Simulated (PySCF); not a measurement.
Gas-phase reaction: 2 B(OH)3 + 2 B2O2 + 2 ClO → 6 HBO2 + Cl2

Method: PySCF energies (xtb for GFN2) plus ideal-gas RRHO corrections (1 bar). † marks an energy on the PBE0/def2-TZVP geometry and frequencies; other levels use their own. Open shells (unrestricted): ClO (multiplicity 2); the rest are closed-shell singlets. GFN2 has no spin-polarisation term. Spin-orbit splitting is ignored; it lowers the true energy and changes the entropy of ClO. B3LYP is the form with VWN-RPA correlation.

| level | ΔH°(298 K), kJ |
|---|---|
| B3LYP/def2-TZVP† | -575 |
| BLYP/def2-TZVP† | -567 |
| GFN2-xTB | [?] |
| M06-2X/def2-TZVP† | [?] |
| PBE/def2-TZVP† | -541 |
| PBE0/def2-QZVP† | -555 |
| PBE0/def2-TZVP | -550 |
| r2SCAN/def2-TZVP† | -539 |
| LDA/def2-TZVP† | [?] |
| ωB97X-V/def2-TZVP† | [?] |

Task: Fill in the missing entries.

Result: 
- GFN2-xTB, ΔH°(298 K), kJ: -894
- M06-2X/def2-TZVP†, ΔH°(298 K), kJ: -616
- LDA/def2-TZVP†, ΔH°(298 K), kJ: -561
- ωB97X-V/def2-TZVP†, ΔH°(298 K), kJ: -542
